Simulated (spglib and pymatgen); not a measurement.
# Er3(Al3Ru)4: one structure

A powder of Er$_{3}$(Al$_{3}$Ru)$_{4}$ is hexagonal.

Simulated powder pattern, Ag Kα, λ = 0.560885 Å (kinematic, ideal powder, no thermal factors, no anomalous dispersion; the 18 strongest lines at most, above 1 %, up to 2θ = 30°):

| 2θ (°) | I/Imax (%) |
|---|---|
| 5.44 | 38 |
| 9.16 | 62 |
| 10.89 | 100 |
| 11.06 | 15 |
| 11.26 | 22 |
| 13.16 | 38 |
| 13.22 | 35 |
| 13.29 | 71 |
| 13.62 | 39 |
| 14.75 | 89 |
| 16.37 | 18 |
| 18.38 | 20 |
| 18.91 | 17 |
| 20.13 | 45 |
| 21.25 | 16 |
| 22.22 | 22 |
| 22.44 | 16 |
| 23.65 | 21 |

Task: What lattice and cell parameters give these lines?

Result: Centring P, a = b = 8.737 Å, c = 9.463 Å, α = β = 90.00°, γ = 120.00°. Lines: 5.44° (1 0 -1 1), 9.16° (2 0 -2 1), 10.89° (2 0 -2 2), 11.06° (1 0 -1 3), 11.26° (2 1 -3 0), 13.16° (2 1 -3 2), 13.22° (3 0 -3 1), 13.29° (2 0 -2 3), 13.62° (0004), 14.75° (2 2 -4 0), 16.37° (3 0 -3 3), 18.38° (4 0 -4 2), 18.91° (3 2 -5 1), 20.13° (2 2 -4 4), 21.25° (3 2 -5 3), 22.22° (2 0 -2 6), 22.44° (5 0 -5 2), 23.65° (4 2 -6 2). The structure behind the pattern has space group P6₃/mmc (No. 194); the lines alone need not fix it.

Coordinates from mp-1212925 of the Materials Project (computed, not measured). By spglib and pymatgen, symprec 0.01 Å.
